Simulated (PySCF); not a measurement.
Gas-phase reaction: 2 Sb + 3 I2 → 2 SbI3

Method: PySCF energies plus ideal-gas RRHO corrections (1 bar). † marks an energy on the PBE0/def2-TZVP geometry and frequencies; other levels use their own. CCSD(T) freezes the core. Open shells (unrestricted): Sb (multiplicity 4); the rest are closed-shell singlets. I, Sb: scalar-relativistic def2 core potential, no spin-orbit coupling. CCSD(T) isn't extrapolated to the basis-set limit; its ΔH°(298 K) is -642.4 kJ in def2-SVP and -728.6 kJ in def2-TZVPP. The harmonic model lacks anharmonicity and excited electronic states, which grow with temperature; levels with a mode under 35 cm⁻¹ are left out. Soft modes under 120 cm⁻¹ make the harmonic entropy rough for SbI3.

ΔH° and ΔS° at 298 K: CCSD(T)/def2-TZVPP† -729 kJ, -341 J/K; PBE/def2-TZVP† -816 kJ, -341 J/K; PBE0/def2-QZVP† -783 kJ, -341 J/K; PBE0/def2-TZVP -782 kJ, -341 J/K.

Question: With the heat capacities included, give log10 K (1 bar) at 1200, 1400, 1600, 1800, 2000 K from CCSD(T)/def2-TZVPP†, PBE/def2-TZVP†, PBE0/def2-QZVP†, PBE0/def2-TZVP.

Answer: 
| T (K) | CCSD(T)/def2-TZVPP† | PBE/def2-TZVP† | PBE0/def2-QZVP† | PBE0/def2-TZVP |
|---|---|---|---|---|
| 1200 | 14.3 | 18.1 | 16.7 | 16.6 |
| 1400 | 9.9 | 13.1 | 11.9 | 11.8 |
| 1600 | 6.5 | 9.4 | 8.3 | 8.3 |
| 1800 | 3.9 | 6.5 | 5.5 | 5.5 |
| 2000 | 1.9 | 4.2 | 3.3 | 3.3 |
